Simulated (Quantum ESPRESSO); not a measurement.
Input and output of a self-consistent single point for GaN (P6_3mc, 4 atoms in the cell) (Quantum ESPRESSO).

Computed with PBE, PseudoDojo standard norm-conserving (PBE) pseudopotentials (plane waves; Quantum ESPRESSO 7.5).

The change in words: lattice scaled by 0.98. Reference geometry:
```yaml
crystal:
  lattice:
    - [3.12037, 0.00000, 0.00000]
    - [-1.56018, 2.70232, 0.00000]
    - [0.00000, 0.00000, 5.08072]
  atoms:
    - { symbol: Ga, position: [0.66667, 0.33333, 0.49908] }
    - { symbol: Ga, position: [0.33333, 0.66667, 0.99908] }
    - { symbol: N, position: [0.66667, 0.33333, 0.87592] }
    - { symbol: N, position: [0.33333, 0.66667, 0.37592] }
```

Reference input (self-consistent single point, DFT, PBE, plane waves, PseudoDojo standard norm-conserving (PBE) pseudopotentials): ecutwfc = 85 Ry; occupations = fixed; potentials = {Ga: Ga.upf, N: N.upf}; K_POINTS = automatic 10 10 5 0 0 0; nbnd = 26; conv_thr = 1e-09 Ry. This run's input differs from it in these lines:

```diff
@@ -10,4 +10,4 @@
  ibrav = 4,
- A = 3.1203680247,
- C = 5.0807240000,
+ A = 3.0579610521,
+ C = 4.9791100000,
  nat = 4,
@@ -25,6 +25,6 @@
 ATOMIC_POSITIONS angstrom
-Ga    1.5601840124    0.9007726595    2.5356877339
-Ga    0.0000000000    1.8015453190    5.0760497339
-N     1.5601840124    0.9007726595    4.4503077661
-N     0.0000000000    1.8015453190    1.9099457661
+Ga    1.5289805260    0.8827573183    2.4849742188
+Ga    0.0000000000    1.7655146366    4.9745292188
+N     1.5289805260    0.8827573183    4.3613020312
+N     0.0000000000    1.7655146366    1.8717470312
 K_POINTS automatic
```

The program printed (abridged):

```
     Self-consistent Calculation

     iteration #  1     ecut=    85.00 Ry     beta= 0.70

     total energy              =    -346.99035944 Ry
     estimated scf accuracy    <       1.09733259 Ry

     iteration #  2     ecut=    85.00 Ry     beta= 0.70

     total energy              =    -347.32085630 Ry
     estimated scf accuracy    <       0.81200010 Ry

     iteration #  3     ecut=    85.00 Ry     beta= 0.70

     negative rho (up, down):  1.608E-06 0.000E+00

     total energy              =    -347.46994401 Ry
     estimated scf accuracy    <       0.00395611 Ry

   [... 6 blocks of this kind left out ...]

     iteration # 10     ecut=    85.00 Ry     beta= 0.70

     total energy              =    -347.47147078 Ry
     estimated scf accuracy    <          2.3E-09 Ry

     iteration # 11     ecut=    85.00 Ry     beta= 0.70
     End of self-consistent calculation

     highest occupied, lowest unoccupied level (ev):    12.7875   15.5850

!    total energy              =    -347.47147078 Ry
     estimated scf accuracy    <          8.1E-12 Ry

     convergence has been achieved in  11 iterations

     Forces acting on atoms (cartesian axes, Ry/au):

     atom    1 type  1   force =     0.00000000   -0.00000000    0.00141752
     atom    2 type  1   force =    -0.00000000    0.00000000    0.00141752
     atom    3 type  2   force =    -0.00000000   -0.00000000   -0.00141752
     atom    4 type  2   force =     0.00000000    0.00000000   -0.00141752

     Total force =     0.002835     Total SCF correction =     0.000004

          total   stress  (Ry/bohr**3)                   (kbar)     P=      374.83
   0.00255072   0.00000000   0.00000000          375.22        0.00        0.00
   0.00000000   0.00255072   0.00000000            0.00      375.22        0.00
   0.00000000   0.00000000   0.00254275            0.00        0.00      374.05

   JOB DONE.
```

The run converged in 11 iterations. Against the reference run the free energy rises by 111 meV/atom, the pressure goes from 20.00 to 37.48 GPa, the largest force goes from 0.020 to 0.036 eV/Å and the gap on the mesh goes from 2.385 to 2.797 eV.

The starting cell comes from a database of computed structures (which also holds hypothetical and non-ambient phases and stackings), without a prior relaxation at this level. Its lattice was rescaled by a random factor within 2.5 % of one. For this run, on top of that: lattice scaled by 0.98. With a pressure of about 37 GPa the cell is away from its equilibrium volume at this level.

Cost on one core of a shared machine: roughly 2 min.
